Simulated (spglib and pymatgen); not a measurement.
A powder of Sr$_{2}$LiCBr$_{3}$N$_{2}$ is cubic.

Simulated powder pattern, Mo Kα, λ = 0.71073 Å (kinematic, ideal powder, no thermal factors, no anomalous dispersion; the 18 strongest lines at most, above 1 %, up to 2θ = 45°):

```csv
2θ (°),I/Imax (%)
9.57,19
13.55,34
14.37,100
15.65,39
19.80,5.4
21.31,29
23.57,41
24.07,13
25.49,6.8
27.72,14
28.42,12
28.84,22
33.58,5.3
33.94,12
34.53,21
37.58,8.2
39.81,7.4
42.53,15
```

### Question
Index the lines and give the lattice centring and cell parameters.

### Answer
Centring F, a = b = c = 14.7623 Å, α = β = γ = 90.00°. Lines: 9.57° (222), 13.55° (422), 14.37° (511)+(333), 15.65° (440), 19.80° (711)+(551), 21.31° (731)+(553), 23.57° (660)+(822), 24.07° (555)+(751), 25.49° (842), 27.72° (933)+(755), 28.42° (10 2 0)+(862), 28.84° (773)+(951), 33.58° (884)+(12 0 0), 33.94° (11 5 1)+(777), 34.53° (10 6 4)+(12 2 2), 37.58° (13 3 1)+(977), 39.81° (10 10 0)+(10 8 6), 42.53° (13 7 3)+(11 9 5). The structure behind the pattern has space group Fd-3m, origin choice 1 (No. 227); the lines alone need not fix it.

Structure: Materials Project mp-569782, relaxed with DFT. Worked out with spglib and pymatgen to 0.01 Å.
